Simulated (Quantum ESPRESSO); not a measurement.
# GaN/SiC(110) interfaces, stepped through the in-plane cubic lattice constant, part 2 of 10

Aim: how the results for GaN/SiC(110) interfaces change with the in-plane cubic lattice constant.

Quantum ESPRESSO 7.5; plane-wave DFT, PBE, GBRV ultrasoft pseudopotentials.

So far. Step 2 (Variable-cell relaxation, 4.34 Å):  The last row is no step: it is a fresh SCF in the final cell with a new plane-wave basis, +0 meV from the row before.

### Step 3. Self-consistent run, 4.34 Å

A bulk run at that cell gives the reference energy and levels.

Contents of m0.first.bulk.in:

```
&control
  prefix = 'm0.first.bulk'
  outdir = './out'
  pseudo_dir = './pseudo'
  calculation = 'scf'
  tprnfor = .true.
/
&system
  ibrav = 0
  nat = 4
  ntyp = 2
  ecutwfc = 40
  ecutrho = 200
  occupations = 'smearing'
  smearing = 'fd'
  degauss = 0.002
  nbnd = 28
/
&electrons
  conv_thr = 1e-09
  mixing_beta = 0.4
  electron_maxstep = 120
/
ATOMIC_SPECIES
  Ga  69.7230  ga_pbe_v1.4.uspp.F.UPF
  N   14.0070  n_pbe_v1.2.uspp.F.UPF
CELL_PARAMETERS angstrom
  4.34000000000000 0.00000000000000 0.00000000000000
  0.00000000000000 3.06884343000000 0.00000000000000
  0.00000000000000 0.00000000000000 3.31138444800000
ATOMIC_POSITIONS crystal
  Ga  -0.006978295600 0.000000000000 0.000000000000
  N   0.256978751500 0.500000000000 0.000000000000
  Ga  0.493020725700 0.500000000000 0.500000000000
  N   0.756978818300 0.000000000000 0.500000000000
K_POINTS automatic
  6 8 8 0 0 0
```

Launch:

```sh
OMP_NUM_THREADS=1 mpirun -n 4 pw.x -nk 4 -in m0.first.bulk.in > m0.first.bulk.out
```

The program printed:

```text
[banner, memory and clock lines left out]
Program PWSCF v.7.5 starts
[citation notice left out]

[...]
Message from routine setup:
[...]
bravais-lattice index     =            0
     lattice parameter (alat)  =       8.2014  a.u.
     unit-cell volume          =     297.6259 (a.u.)^3
     number of atoms/cell      =            4
     number of atomic types    =            2
     number of electrons       =        48.00
     number of Kohn-Sham states=           28
     kinetic-energy cutoff     =      40.0000  Ry
     charge density cutoff     =     200.0000  Ry
     scf convergence threshold =      1.0E-09
     mixing beta               =       0.4000
     number of iterations used =            8  plain     mixing
     Exchange-correlation= SLA  PW   PBE  PBE
                           (   1   4   3   4   0   0   0)

[...]
PseudoPot. # 1 for Ga read from file:
     ./pseudo/ga_pbe_v1.4.uspp.F.UPF
     Pseudo is Ultrasoft + core correction, Zval = 19.0
     Generated by new atomic code, or converted to UPF format
     Using radial grid of  871 points,  6 beta functions with:
                l(1) =   0
                l(2) =   0
                l(3) =   1
                l(4) =   1
                l(5) =   2
                l(6) =   2
     Q(r) pseudized with  8 coefficients,  rinner =    1.250   1.250   1.250
                                                       1.250   1.250

     PseudoPot. # 2 for N  read from file:
     ./pseudo/n_pbe_v1.2.uspp.F.UPF
     Pseudo is Ultrasoft + core correction, Zval =  5.0
     Generated by new atomic code, or converted to UPF format
     Using radial grid of  729 points,  4 beta functions with:
                l(1) =   0
                l(2) =   0
                l(3) =   1
                l(4) =   1
     Q(r) pseudized with  8 coefficients,  rinner =    0.900   0.900   0.900

     atomic species   valence    mass     pseudopotential
     Ga               19.00    69.72300     Ga( 1.00)
     N                 5.00    14.00700     N ( 1.00)

      4 Sym. Ops. (no inversion) found

[...]
number of k points=   100  Fermi-Dirac smearing, width (Ry)=  0.0020

     Number of k-points >= 100: set verbosity='high' to print them.

     Dense  grid:    14231 G-vectors     FFT dimensions: (  40,  27,  30)

     Smooth grid:    10191 G-vectors     FFT dimensions: (  36,  24,  25)

     Check: negative core charge=   -0.000002

     Initial potential from superposition of free atoms

     starting charge      46.0000, renormalised to      48.0000
     Starting wfcs are   32 randomized atomic wfcs

     per-process dynamical memory:    31.0 Mb

     Self-consistent Calculation

     iteration #  1     ecut=    40.00 Ry     beta= 0.40
     Davidson diagonalization with overlap
     ethr =  1.00E-02,  avg # of iterations =  2.3

     total energy              =    -867.55955613 Ry
     estimated scf accuracy    <      10.18159497 Ry

     iteration #  2     ecut=    40.00 Ry     beta= 0.40
[...]
total energy              =    -871.00752100 Ry
     estimated scf accuracy    <       0.78087939 Ry

     iteration #  3     ecut=    40.00 Ry     beta= 0.40
[...]
total energy              =    -871.06946778 Ry
     estimated scf accuracy    <       0.06551582 Ry

     iteration #  4     ecut=    40.00 Ry     beta= 0.40
[...]
total energy              =    -871.07541045 Ry
     estimated scf accuracy    <       0.00763922 Ry

     iteration #  5     ecut=    40.00 Ry     beta= 0.40
[...]
total energy              =    -871.07555751 Ry
     estimated scf accuracy    <       0.00265458 Ry

     iteration #  6     ecut=    40.00 Ry     beta= 0.40
[...]
total energy              =    -871.07640430 Ry
     estimated scf accuracy    <       0.00009921 Ry

     iteration #  7     ecut=    40.00 Ry     beta= 0.40
[...]
total energy              =    -871.07641971 Ry
     estimated scf accuracy    <       0.00002182 Ry

     iteration #  8     ecut=    40.00 Ry     beta= 0.40
[...]
total energy              =    -871.07642514 Ry
     estimated scf accuracy    <       0.00000033 Ry

     iteration #  9     ecut=    40.00 Ry     beta= 0.40
[...]
total energy              =    -871.07642523 Ry
     estimated scf accuracy    <       0.00000004 Ry

     iteration # 10     ecut=    40.00 Ry     beta= 0.40
[...]
total energy              =    -871.07642522 Ry
     estimated scf accuracy    <       0.00000003 Ry

     iteration # 11     ecut=    40.00 Ry     beta= 0.40
[...]
End of self-consistent calculation

     Number of k-points >= 100: set verbosity='high' to print the bands.

     the Fermi energy is    12.4464 ev

!    total energy              =    -871.07642523 Ry
     estimated scf accuracy    <          1.3E-10 Ry
     smearing contrib. (-TS)   =      -0.00000000 Ry
     internal energy E=F+TS    =    -871.07642523 Ry

     The total energy is F=E-TS. E is the sum of the following terms:
     one-electron contribution =    -664.88435745 Ry
     hartree contribution      =     359.14075342 Ry
     xc contribution           =    -108.25983837 Ry
     ewald contribution        =    -457.07298283 Ry

     convergence has been achieved in  11 iterations

     Forces acting on atoms (cartesian axes, Ry/au):

     atom    1 type  1   force =     0.00000152    0.00000000    0.00000000
     atom    2 type  2   force =    -0.00000323    0.00000000    0.00000000
     atom    3 type  1   force =     0.00000619    0.00000000    0.00000000
     atom    4 type  2   force =    -0.00000448    0.00000000    0.00000000

     Total force =     0.000008     Total SCF correction =     0.000059
     SCF correction compared to forces is large: reduce conv_thr to get better values

[...]
```

Elapsed: 19 s, on 4 MPI ranks of Intel Xeon at 2.70GHz, shared host; peak memory 0.33 GiB; 74 s of CPU time.

This step gave:

| Item | Value |
| --- | --- |
| free energy | -11851.5985 eV |
| Fermi energy | 12.45 eV |
| valence top, on the run's zero | 11.67 eV |
| conduction bottom, on the run's zero | 13.31 eV |
| gap by band count | 1.638 eV |

### Step 4. Electrostatic potential, 4.34 Å

plot_num = 11 writes the bare and Hartree potential, from which vacuum levels or, in a crystal, the mean potential are read.

Contents of m0.first.bulk.pot.in:

```
&inputpp
  prefix = 'm0.first.bulk'
  outdir = './out'
  filplot = 'm0.first.bulk.pot.dat'
  plot_num = 11
/
```

Launch:

```sh
OMP_NUM_THREADS=1 mpirun -n 4 pp.x -in m0.first.bulk.pot.in > m0.first.bulk.pot.out
```

The program printed:

```text
[banner, memory and clock lines left out]
Program POST-PROC v.7.5 starts

          URL

     ./out/m0.first.bulk.save/

     IMPORTANT: XC functional enforced from input :
     Exchange-correlation= PBE
                           (   1   4   3   4   0   0   0)
     Any further DFT definition will be discarded
     Please, verify this is what you really want

     Check: negative core charge=   -0.000002

     Calling punch_plot, plot_num =  11
     Writing data to file  m0.first.bulk.pot.dat
     Message from routine chdens:
     namelist plot not found or invalid, exiting
```

The job ended after 1.5 s (4 MPI ranks; peak memory 0.09 GiB).

Electrostatic potential energy of an electron; zero at the highest filled level of the SCF mesh. The potential energy, planar mean by z:

z (Å), potential energy, planar mean (eV) and a bar from the least value:
```
     0.00      -12.3 
     0.11      -11.8 ##
     0.22      -10.2 ######
     0.33       -8.1 ############
     0.44       -5.8 ##################
     0.55       -3.8 ########################
     0.66       -2.4 ############################
     0.77       -1.6 ##############################
     0.88       -1.6 ##############################
     0.99       -2.4 ############################
     1.10       -3.8 ########################
     1.21       -5.8 ##################
     1.32       -8.1 ############
     1.43      -10.2 ######
     1.55      -11.8 ##
     1.66      -12.3 
     1.77      -11.8 ##
     1.88      -10.2 ######
     1.99       -8.1 ############
     2.10       -5.8 ##################
     2.21       -3.8 ########################
     2.32       -2.4 ############################
     2.43       -1.6 ##############################
     2.54       -1.6 ##############################
     2.65       -2.4 ############################
     2.76       -3.8 ########################
     2.87       -5.8 ##################
     2.98       -8.1 ############
     3.09      -10.2 ######
     3.20      -11.8 ##
```

(Continued in part 3 of 10.)

[Logs are printed without paths, hosts, clocks, repeated set-up lines and the standing remarks that a program may print on its own settings, such as how far it seeks lower states.]

[Hosts, paths, dates, database ids (printed as entryN), source tags and the programs' standing remarks are cut or masked in the printed files.]

[Maps of the electrostatic potential energy from the unnamed code leave out the sawtooth potential of an applied field or a dipole correction, so their vacuum need not be flat; planar profiles and work functions include it.]
